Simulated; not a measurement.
**P (honeycomb bilayer): G0W0 under other settings**

A base run on P (honeycomb bilayer), then changed inputs.

Calculated with an electronic-structure code; G0W0 on PBE, plane waves, PAW; PAW set soft_1.

## Step 1: Set-up

The cell holds 4 atoms: 4 P. Its edges and angles: a = 3.251 Å, b = 3.251 Å, c = 36.000 Å, α = 90.0°, β = 90.0°, γ = 120.0°. Regions: layer 1 (P-hc), 2 atoms (2 P); layer 2 (P-hc), 2 atoms (2 P). Vacuum lies along c.

The structure was relaxed with PBE-D3(BJ). The runs that relaxed it are not among those shown. The Coulomb interaction is cut off across the vacuum.

## Step 2: The base run: 6×6×1 mesh, 535 empty bands, screening to 80 eV, PAW set soft_1 files

Now the one-shot GW correction: screening in the RPA, then the self-energy of the levels asked for. This step takes PAW set soft_1 files.

Input file input.yaml:

```yaml
crystal:
  lattice:
    - [3.2508893006, 0.0, 0.0]
    - [-1.6254446503, 2.8153527192, 0.0]
    - [0.0, 0.0, 36.0]
  atoms:
    - { symbol: P, position: [0.3333333333, 0.6666666667, 0.4456512842] }
    - { symbol: P, position: [0.6666666667, 0.3333333333, 0.4110341865] }
    - { symbol: P, position: [0.6666666667, 0.3333333333, 0.5889658135] }
    - { symbol: P, position: [0.3333333333, 0.6666666667, 0.5543487158] }
  periodic: [true, true, false]
kpoints:
  mp_grid: { grid: [6, 6, 1] }
hamiltonian:
  xc: pbe
  pseudopotentials: { kind: paw, paw: { folder: soft_1 } }
scf:
  occupations: { method: fixed }
  convergence: { dr2_threshold: 1.0e-10 }
gw:
  n_empty_bands: 535
  ecut_chi: 80.0
  qp_bands: [v2, c2]
  qp_kpoints: band_edges
  screening: { model: contour_deformation }
```

Launch:

```console
$ dft run input.yaml --threads 3 --pin off --max-ram 92160MiB --backend cuda --events-out ev --progress --plain --runs-dir out --devices 1 --max-vram 13GiB
```

Numbers of over 12 decimals in the logs are rounded to 6 here.

Log:

```text
GPUs: using 1 of 1 available (devices: 1).
Engine: dft, x86_64-unknown-linux-gnu
Pseudopotentials: kind: paw
Pseudopotential: P, paw, valence charge 5, recommended cutoff 420 eV (normal), soft_1/P.paw
Functional definition: PBE
  parameter kappa = 0.804
  parameter beta = 0.066725
  exchange = pbe_x(kappa = kappa, mu = beta*pi^2/3)
  correlation = pbe_c(beta = beta)
device memory: the entry about to start is reckoned to put 2.0 GiB on a device that reports 64.6 GiB free (of which the cap on the GPU budget leaves the run 13.0 GiB)
GPU FFT provider: cuFFT
GPU libraries: cuBLAS 13.8.2, cuFFT 12.4.0, cuSOLVER 12.3.4
Crystal: 4 atoms, lattice volume = 329.486 Å³
Basis set: ecut = 420 eV, 6541 PW (Γ)
Bands: 14, of which v1, the nominal top of the filled ones, is band 10 counted from 1 (9 counted from 0)
Symmetry: 12 space group operations
Space group: P-6m2 (ITA 187), of the structure as read, at distance tolerance 6.9e-5 Å
k-points: 7 of 36 (time reversal used)
Non-local potential: P, projectors of the file, l = 0: 2, l = 1: 2, l = 2: 1
PAW form: soft (Blöchl's): semilocal exchange-correlation on the pseudo side does not see the compensation charge
PAW one-centre angular grid: P, 110 points (default); XC on 64 Gauss nodes
Initial density: superposition of atomic densities (neutral atoms: chi_scale 0, normalization atom)
Initial wavefunctions: pseudopotential atomic-orbital guess
GPU buffer pool allocated for 139968 grid points (all kernels)
GPU transforms: local potential and band sums: pruned to the plane-wave sphere, on 24×24×243
Functional: x = pbe(κ = 0.804, μ = 0.219515), c = pbe(β = 0.066725)
SCF iter   1: F=—  HF=-3022.768084 eV  |F-HF|=—  |Δ(HF+E_count)|=         —  Δρ=1.88e-2  dr2=8.97e-1  ethr=3.10e-3  ⟨swp⟩=8.3  Hψ=785  notcnv=0  defer=12
preconditioner: auto → Resta (q_TF=auto, 1.710 Å⁻¹)  ε∞=2.1  [insulator: Δε(μ)=1.567 eV  Ē_g=8.909 eV  n_scr=18 (ndim 8)  ℏωp=9.1 eV  f_vac=0.691  ε∞_Penn≈2.1  vacuum switching on, ρ_ref=5.8e-3 e/Å³]
SCF iter   2: F=—  HF=-3022.587690 eV  |F-HF|=—  |Δ(HF+E_count)|=   1.80e-1  Δρ=9.80e-3  dr2=2.38e-1  ethr=3.10e-3  ⟨swp⟩=1.0  Hψ=154  notcnv=0  defer=13
SCF iter   3: F=—  HF=-3022.553964 eV  |F-HF|=—  |Δ(HF+E_count)|=   3.37e-2  Δρ=1.37e-3  dr2=9.29e-3  ethr=1.19e-3  ⟨swp⟩=2.7  Hψ=191  notcnv=0  defer=13
SCF iter   4: F=—  HF=-3022.553211 eV  |F-HF|=—  |Δ(HF+E_count)|=   7.53e-4  Δρ=7.62e-4  dr2=1.20e-2  ethr=4.64e-5  ⟨swp⟩=4.3  Hψ=271  notcnv=0  defer=14
SCF iter   5: F=—  HF=-3022.553483 eV  |F-HF|=—  |Δ(HF+E_count)|=   2.73e-4  Δρ=9.66e-4  dr2=7.11e-3  ethr=4.64e-5  ⟨swp⟩=3.3  Hψ=167  notcnv=0  defer=14
SCF iter   6: F=—  HF=-3022.551278 eV  |F-HF|=—  |Δ(HF+E_count)|=   2.21e-3  Δρ=2.02e-4  dr2=2.90e-4  ethr=3.56e-5  ⟨swp⟩=2.9  Hψ=178  notcnv=0  defer=14
[...]
k-point 0: bands = [... 6 lower, -6.1939, -6.1836, -6.1836, -6.1604, -2.1778, -2.1778, -2.1725, -2.1477]
  k-point 1: bands = [... 6 lower, -7.0064, -6.9948, -6.8178, -5.9559, -3.2027, -3.1178, -1.2137, -1.1598]
  k-point 2: bands = [... 6 lower, -8.0279, -8.0153, -6.6850, -6.2143, -4.3546, -4.0618, -2.2800, -1.8146]
  k-point 6: bands = [... 6 lower, -8.1702, -7.9466, -7.8753, -7.6838, -4.2167, -3.9112, -1.0287, -0.9482]
--- G₀W₀: contour deformation, 6 samples at zero and on the imaginary axis and 1 off it, 36 q-points, 535 empty bands' worth ---
  eigenvalues of the whole cell's RPA ε∞ on this k-mesh (on a slab, of 1 + 4πα/V) = 1.2018, 4.1380, 4.1380; static W/v taken at q = 0 is 0.419787
  band pass: the eigensolver left bands unlocked in 1 slot; of largest residual, k=0: 1 band unlocked, the lowest band 549 (counted from 1), max residual 3.19e-4 eV over all its bands; `*` marks the rows of those k-points, and any row can be off: every row's sums read bands of every k-point
  gw.qp_kpoints: band_edges: 6 of 7 stored k-points solved, in 1 pass; an edge of the gap read off the rows below is read off those points alone
    valence top: of the k-points left out ik 5 came nearest to being solved in a further pass, in band 10 (counted from 1, as in the quasiparticle table): it holds the edge there only if its correction is more favourable than any solved in that band by at least 0.926 eV; those differ by 0.109 eV
    conduction bottom: of the k-points left out ik 5 came nearest to being solved in a further pass, in band 11 (counted from 1, as in the quasiparticle table): it holds the edge there only if its correction is more favourable than any solved in that band by at least 0.971 eV; those differ by 0.237 eV
    ik  band        ε_KS         Σx   Σc(E_QP)       V_xc       Z   E_QP_lin       E_QP  E_QP is
     0     9     -6.1836   -16.7599     1.1998   -15.1590  0.7454    -6.5874    -6.5847  root *
     0    10     -6.1604   -14.4327     1.5998   -12.1943  0.7280    -6.8098    -6.7990  root *
     0    11     -2.1778    -8.7859    -4.4346   -13.8800  0.7220    -1.5095    -1.5183  root *
     0    12     -2.1778    -8.7859    -4.4346   -13.8800  0.7220    -1.5095    -1.5183  root *
     1     9     -6.8178   -14.0921     1.8560   -11.5429  0.7151    -7.5285    -7.5110  root
     1    10     -5.9559   -14.7100     1.4729   -12.6278  0.7308    -6.5736    -6.5651  root
     1    11     -3.2027    -8.7685    -4.0145   -13.3720  0.7409    -2.6061    -2.6137  root
     1    12     -3.1178    -8.7188    -4.0699   -13.3910  0.7393    -2.5080    -2.5156  root
     2     9     -6.6850   -15.3829     1.7428   -13.0353  0.7186    -7.3028    -7.2898  root
     2    10     -6.2143   -15.6846     1.4283   -13.7236  0.7270    -6.7534    -6.7470  root
     2    11     -4.3546    -7.9999    -3.5688   -12.0289  0.7566    -3.8907    -3.8944  root
     2    12     -4.0618    -8.2313    -3.6794   -12.4100  0.7525    -3.5576    -3.5625  root
[...]
6     9     -7.8753   -16.2722     2.2252   -13.4900  0.6941    -8.4399    -8.4324  root
     6    10     -7.6838   -16.3039     2.0786   -13.6953  0.7067    -8.2254    -8.2138  root
     6    11     -4.2167    -7.0878    -3.4701   -10.9801  0.7528    -3.7914    -3.7945  root
     6    12     -3.9112    -7.3532    -3.6000   -11.4238  0.7474    -3.4362    -3.4407  root
[key lines of the parts left out:]
SCF converged after 12 iterations
Free energy (F): -3022.551224 eV
Fermi energy:    -5.872019 eV
```

It took 24 s on 1 × NVIDIA H100 80GB HBM3 (shared by 6 runs) with 3 threads of AMD EPYC 7R13 (Zen 3), shared host; peak memory 1.8 GiB; 26 s of CPU time.

This step gave:

| Quantity | Value |
| --- | --- |
| bands summed | 545 |
| plane waves in the screening matrix | 563 |
| q-points in the mesh | 36 |
| G0W0 gap on the mesh | 2.539 eV |
| k of the valence top | 0.1667, 0.1667, 0 |
| k of the conduction bottom | 0, 0.3333, 0 |
| starting gap on the mesh | 1.517 eV |
| Z at the valence top | 0.7306 |
| Z at the conduction bottom | 0.7566 |
| least direct G0W0 gap on the computed points | 2.853 eV |

The gap on the mesh goes from 1.52 eV to 2.54 eV, a correction of +1.02 eV. Between the two edge states, bare exchange in place of the xc potential would open the gap by 6.00 eV, and correlation takes back 4.98 eV.

## Step 3: Variant: static remainder

This step: G0W0 on PBE, plane waves, norm-conserving pseudopotentials.

input.yaml, the sections that differ from step 2:

```yaml
hamiltonian:
  xc: pbe
  pseudopotentials: { kind: nc }
scf:
  occupations: { method: fixed }
gw:
  n_empty_bands: 347
  ecut_chi: 100
  qp_bands: [v2, c2]
  qp_kpoints: band_edges
  screening: { model: contour_deformation }
  static_remainder: true
# crystal, kpoints: as in step 2
```

Log:

```text
Warning: gw takes pair_densities: pseudo, which can misplace gaps by tens of per cent, since gw.static_remainder lacks the terms of the atoms
GPUs: using 1 of 1 available (devices: 1).
[...]
GPU FFT provider: cuFFT
GPU libraries: cuBLAS 13.8.2, cuFFT 12.4.0, cuSOLVER 12.3.4
Crystal: 4 atoms, lattice volume = 329.486 Å³
Basis set: ecut = 598.650497 eV, 11111 PW (Γ)
Bands: 14, of which v1, the nominal top of the filled ones, is band 10 counted from 1 (9 counted from 0)
[... 1 set-up line left out ...]
[...]
k-points: 7 of 36 (time reversal used)
[...]
GPU buffer pool allocated for 209952 grid points (all kernels)
[...]
SCF iter   1: F=—  HF=-753.785672 eV  |F-HF|=—  |Δ(HF+E_count)|=         —  Δρ=1.88e-2  dr2=8.95e-1  ethr=3.10e-3  ⟨swp⟩=7.6  Hψ=775  notcnv=0  defer=14
[...]
SCF iter   9: F=-753.584084 eV  HF=-753.584084 eV  |F-HF|=4.43e-9  |Δ(HF+E_count)|=   5.96e-9  Δρ=1.54e-6  dr2=1.19e-8  ethr=5.00e-10  ⟨swp⟩=12.7  Hψ=828  notcnv=0
SCF 1 converged in 9 iterations: F = -753.584084 eV  dr2 = 1.19e-8
[...]
NSCF: frozen V_eff on 7 k-points
[...]
G₀W₀ screening: q 1/7
[... further progress lines ...]
SCF converged after 9 iterations
Free energy (F): -753.584084 eV
[...]
Internal energy: -753.584084 eV  (E = F + TS)
E sigma→0 (E₀):  -753.584084 eV
Fermi energy:    -5.868981 eV
[...]
--- Band table (eV; the first three rows and the last of 7) ---
  k-point 0: bands = [... 6 lower, -6.1853, -6.1749, -6.1749, -6.1540, -2.1725, -2.1725, -2.1690, -2.1425]
  k-point 1: bands = [... 6 lower, -6.9980, -6.9864, -6.8116, -5.9505, -3.1974, -3.1118, -1.2100, -1.1560]
  k-point 2: bands = [... 6 lower, -8.0195, -8.0069, -6.6823, -6.2129, -4.3466, -4.0525, -2.2706, -1.8055]
  k-point 6: bands = [... 6 lower, -8.1688, -7.9458, -7.8745, -7.6836, -4.2100, -3.9044, -1.0210, -0.9409]
[...]
static-remainder magnitude (band-truncation diagnostic): 0.5180 eV
[...]
0     9     -6.1749   -14.7016     1.0117   -12.8683  0.7431    -7.0094    -6.9965  root
     0    10     -6.1540   -12.8892     1.4871   -10.5065  0.7263    -7.0731    -7.0495  root
     0    11     -2.1725    -6.9464    -4.5987   -11.8298  0.7205    -1.8853    -1.8879  root
     0    12     -2.1725    -6.9464    -4.5987   -11.8298  0.7205    -1.8853    -1.8879  root
     1     9     -6.8116   -12.7313     1.7617   -10.0549  0.7138    -7.7527    -7.7263  root
     1    10     -5.9505   -13.0501     1.3466   -10.8167  0.7289    -6.8568    -6.8372  root
     1    11     -3.1974    -6.9191    -4.1797   -11.3638  0.7393    -2.9305    -2.9325  root
     1    12     -3.1118    -6.9011    -4.2358   -11.4132  0.7377    -2.8333    -2.8355  root
[...]
6     9     -7.8745   -14.3949     2.1082   -11.4908  0.6922    -8.6906    -8.6704  root
     6    10     -7.6836   -14.3527     1.9447   -11.6218  0.7045    -8.4886    -8.4698  root
     6    11     -4.2100    -5.9920    -3.5585    -9.7581  0.7517    -4.0017    -4.0024  root
     6    12     -3.9044    -6.1591    -3.6961   -10.0921  0.7462    -3.6665    -3.6675  root
```

Run time: 24 s. Hardware: 1 × NVIDIA H100 80GB HBM3 (shared by 6 runs) with 3 threads; peak memory 2 GiB.

Against the base:

```tsv
setting	base	variant
files	PAW set soft_1	norm-conserving
empty bands	535	347
screening cutoff (eV)	80.0	100
static remainder	-	true
```

```tsv
quantity	variant	base
starting gap on the mesh	1.522	1.517
G0W0 gap on the mesh	2.598	2.539
least direct G0W0 gap on the computed points	2.903	2.853
Z at the valence top	0.728	0.731
Z at the conduction bottom	0.755	0.757
```

## Step 4: Outcome

- base: 2.54 eV, 24 s
- static remainder: 2.60 eV, 24 s

**Reading.** Static remainder: the gap moves by +0.06 eV (the plane-wave cutoff goes from 420 to 598.65 eV); such settings are too crude to quote. The variant differs from the base in files, empty bands, screening cutoff and static remainder together, so the change can't be laid to one of them. This option needs pseudo pair densities, which the log warns can misplace gaps. All runs here use a coarse mesh and modest cutoffs; they test settings and are not final values. The mesh in the plane is coarse for a sheet; gap and any exciton binding can still move on denser ones.

[Paths, hosts, dates, memory and timing lines, banners, echoed tables and standing remarks are left out of the program output.]

[Logs are printed without paths, hosts, clocks, repeated set-up lines and the standing remarks that a program may print on its own settings, such as how far it seeks lower states.]

[Runs of the session that timed out or met a known fault of the program may be left out.]

[Cells called generated may have been cut or substituted from an entry of the Crystallography Open Database or the Materials Project.]

[Hosts, paths, dates, database ids (printed as entryN), source tags and the programs' standing remarks are cut or masked in the printed files.]
